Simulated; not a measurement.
```cif
data_Pt4S8
_chemical_formula_sum 'Pt4 S8'
_space_group_name_H-M_alt 'Fm-3m'
_space_group_IT_number 225
_space_group_name_Hall '-F 4 2 3'
_cell_length_a 5.90820
_cell_length_b 5.90820
_cell_length_c 5.90820
_cell_angle_alpha 90.000
_cell_angle_beta 90.000
_cell_angle_gamma 90.000
loop_
_atom_site_label
_atom_site_type_symbol
_atom_site_symmetry_multiplicity
_atom_site_Wyckoff_symbol
_atom_site_fract_x
_atom_site_fract_y
_atom_site_fract_z
_atom_site_occupancy
Pt1 Pt 4 a 0.00000 0.00000 0.00000 1
S1 S 8 c 0.25000 0.25000 0.25000 1
```

Question: Do the factor-group analysis of the Γ-point phonons.

Answer: Point group m-3m, 3 atoms in the primitive cell, 9 modes. Γ = T2g + 2T1u. Acoustic: T1u. IR active: T1u. Raman active: T2g. Silent: none. (Labels as in phonopy's character tables, standard setting.)

The structure was relaxed: HSE06, not spin-polarised, no dispersion term. These elements were put into this structure type; it need not be a real phase. By spglib and pymatgen, symprec 0.01 Å.
